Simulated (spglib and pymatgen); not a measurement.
CaSnPd: one structure

```cif
data_Ca4Pd4Sn4
_chemical_formula_sum 'Ca4 Sn4 Pd4'
_space_group_name_H-M_alt 'Pnma'
_space_group_IT_number 62
_space_group_name_Hall '-P 2ac 2n'
_cell_length_a 7.35881
_cell_length_b 4.63729
_cell_length_c 7.98915
_cell_angle_alpha 90.000
_cell_angle_beta 90.000
_cell_angle_gamma 90.000
loop_
_space_group_symop_operation_xyz
  'x, y, z'
  '-x, -y, -z'
  '-x+1/2, -y, z+1/2'
  'x+1/2, y, -z+1/2'
  'x+1/2, -y+1/2, -z+1/2'
  '-x+1/2, y+1/2, z+1/2'
  '-x, y+1/2, -z'
  'x, -y+1/2, z'
loop_
_atom_site_label
_atom_site_type_symbol
_atom_site_symmetry_multiplicity
_atom_site_Wyckoff_symbol
_atom_site_fract_x
_atom_site_fract_y
_atom_site_fract_z
_atom_site_occupancy
Ca1 Ca 4 c 0.02045 0.25000 0.31312 1
Sn1 Sn 4 c 0.16770 0.25000 0.92688 1
Pd1 Pd 4 c 0.20825 0.75000 0.10724 1
```

Q: Compute the powder pattern for Fe Kα radiation (λ = 1.93735 Å).

A: Simulated powder pattern, Fe Kα, λ = 1.93735 Å (kinematic, ideal powder, no thermal factors, no anomalous dispersion; the 30 strongest lines at most, above 1 %, up to 2θ = 90°):

```
2θ (°)  d (Å)  I/Imax (%)    hkl
------  -----  ----------  -----
20.62   5.413          60  (101)
27.95   4.011          57  (011)
28.07   3.995          19  (002)
30.53   3.679          46  (200)
39.28   2.882          12  (210)
40.49   2.799          73  (112)
41.87   2.711          93  (211)
41.95   2.706          23  (202)
48.80   2.345          65  (301)
48.97   2.337         7.0  (212)
49.39   2.319          69  (020)
49.60   2.309         100  (013)
52.16   2.203          16  (113)
54.06   2.131          10  (121)
55.15   2.093         7.5  (311)
55.22   2.090         9.8  (302)
58.02   1.997          10  (004)
59.18   1.962          15  (220)
59.37   1.956          37  (213)
61.10   1.906          41  (312)
66.75   1.761          11  (222)
66.99   1.755         7.8  (204)
71.96   1.649          42  (321)
77.21   1.553         7.3  (322)
79.60   1.513         8.2  (024)
82.51   1.469          31  (314)
86.43   1.415         8.5  (132)
87.33   1.403          12  (231)
87.60   1.400         7.9  (224)
89.03   1.382          11  (511)
```

Coordinates from mp-30437 of the Materials Project (computed, not measured). (spglib and pymatgen; tolerance 0.01 Å.)
